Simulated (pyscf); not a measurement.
PySCF, gas phase, ωB97X-D3(BJ)/def2-SVP geometries.

### Question
For H₃Si–NH–SiH₃ + H₃Si–SiH₃ -> H₃Si–N(SiH₃)–SiH₃ + SiH₄, a four-centre exchange (singlet surface; H–N, Si–Si broken, N–Si, H–Si formed), PBE/def2-TZVP gives ΔE‡ = 40.5 kcal/mol and ΔE = -8.1 kcal/mol (zero: the separated reactants). In which direction and how far do r²SCAN/def2-TZVP, PBE0-D3(BJ)/def2-TZVP, ωB97M-D3(BJ)/def2-TZVP move these?

### Answer
r²SCAN: ΔE‡ = 41.5 kcal/mol, ΔE = -12.0 kcal/mol; PBE0-D3(BJ): ΔE‡ = 39.0 kcal/mol, ΔE = -10.7 kcal/mol; ωB97M-D3(BJ): ΔE‡ = 42.0 kcal/mol, ΔE = -14.4 kcal/mol. PBE's barrier lies among them. Its reaction energy lies over all of them, by 2.6 to 6.3 kcal/mol. On the reactant side the descent ends in a complex, 4.9 kcal/mol under the separated species and 46.4 kcal/mol under the saddle at ωB97X-D3(BJ)/def2-TZVP. At the saddle there is also a short Si–Si contact that neither side keeps. One saddle was located; it need not be the lowest between these sides.
